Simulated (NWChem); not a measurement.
System: CH₅FOSi₂; SMILES O1[SiH2]C[Si@@H]1F

Input file for NWChem:

```
start job
memory heap 200 mb stack 900 mb global 1100 mb
geometry units angstroms noautosym nocenter noautoz
  F     -0.091473    -2.081010    -0.625678
  Si     0.020573    -0.877389     0.438509
  C      1.350986     0.399189     0.017199
  Si    -0.158156     1.537455    -0.227810
  O     -1.194300     0.257014     0.210462
  H     -0.015334    -1.499002     1.781802
  H      2.022865     0.673523     0.836453
  H      1.942162     0.180205    -0.876974
  H     -0.406550     2.012510    -1.612955
  H     -0.265829     2.678374     0.717292
end
basis spherical
  F library 6-31g*
  Si library 6-31g*
  C library 6-31g*
  O library 6-31g*
  H library 6-31g*
end
dft
  xc b3lyp
  iterations 150
end
property
  shielding
  efieldgrad
end
task dft property
```

The geometry was optimised at B3LYP/6-31G* (spherical d).

GIAO values for the isolated, static molecule; σ is the absolute isotropic shielding, δ = σ(reference) − σ with the isolated reference molecule computed at the same levels (13C: tetramethylsilane, 1H: tetramethylsilane, 17O: water, 29Si: tetramethylsilane).

Atoms are numbered as in the input.

Problem. Give the results of this calculation. (B3LYP/6-31G* (spherical d), GIAO.) Quantities: δ Si2 (ppm); δ C3 (ppm); δ O5 (ppm); δ H6 (ppm); δ H7 (ppm); δ H8 (ppm); δ H9 (ppm).

Solution. 
* **δ Si2 (ppm)**: 9.7
* **δ C3 (ppm)**: 10.9
* **δ O5 (ppm)**: 110.7
* **δ H6 (ppm)**: 5.75
* **δ H7 (ppm)**: 1.07
* **δ H8 (ppm)**: 1.10
* **δ H9 (ppm)**: 5.73
